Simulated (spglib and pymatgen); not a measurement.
# Nd₂MgCu₂ structure problem

A powder of Nd2MgCu2 is tetragonal.

Simulated powder pattern, Cu Kα, λ = 1.54184 Å (kinematic, ideal powder, no thermal factors, no anomalous dispersion; the 18 strongest lines at most, above 1 %, up to 2θ = 90°):

| 2θ (°) | I/Imax (%) |
|---|---|
| 16.05 | 22 |
| 22.77 | 11 |
| 25.50 | 16 |
| 32.86 | 22 |
| 34.86 | 100 |
| 36.37 | 25 |
| 46.50 | 6.2 |
| 47.80 | 11 |
| 48.02 | 12 |
| 49.51 | 9.8 |
| 54.07 | 14 |
| 55.44 | 8.8 |
| 61.51 | 10 |
| 65.70 | 5.5 |
| 69.33 | 11 |
| 70.09 | 7.7 |
| 71.27 | 6.5 |
| 80.56 | 8.4 |

Question: Index the lines and give the lattice centring and cell parameters.

Answer: Centring P, a = b = 7.8114 Å, c = 3.8057 Å, α = β = γ = 90.00°. Lines: 16.05° (110), 22.77° (200), 25.50° (210), 32.86° (201), 34.86° (211), 36.37° (310), 46.50° (400), 47.80° (002), 48.02° (410), 49.51° (330), 54.07° (411), 55.44° (331), 61.51° (312), 65.70° (511), 69.33° (521), 70.09° (412), 71.27° (332), 80.56° (213). The structure behind the pattern has space group P4/mbm (No. 127); the lines alone need not fix it.

The structure is the DFT-relaxed one (GGA, GGA+U or r2SCAN) of Materials Project entry mp-16638. Analysis: spglib and pymatgen, 0.01 Å.
